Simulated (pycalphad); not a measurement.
# Effect of Zn content in Mg-Zn

CALPHAD calculation (pycalphad, COST 507 light-alloy database (1999)), 1 atm. The database dates from 1999; later assessments differ in places, in temperatures and in the compounds included. Phase fractions are per mole of atoms.

```csv
alloy,liquidus (K),first solid,solidus (K),phases at 350 K
Mg-40.7Zn (at.%),[?],LAVES_C14,[?],[?]
Mg-61.05Zn (at.%),857,LAVES_C14,689,"MG2ZN3 0.84, LAVES_C14 0.16"
Mg-81.4Zn (at.%),804,LAVES_C14,654,"MG2ZN11 0.82, LAVES_C14 0.18"
```

Q: Complete the blanks.

A: 
- Mg-40.7Zn (at.%), liquidus (K): 742
- Mg-40.7Zn (at.%), solidus (K): 614
- Mg-40.7Zn (at.%), phases at 350 K: MGZN 0.78, hcp 0.22

Database names, with the compositions (at.%) that they take in these runs: LAVES_C14: Zn 66 Mg 33; MG2ZN3: Zn 60 Mg 40; MGZN: Zn 52 Mg 48; MG2ZN11: Zn 85 Mg 15.
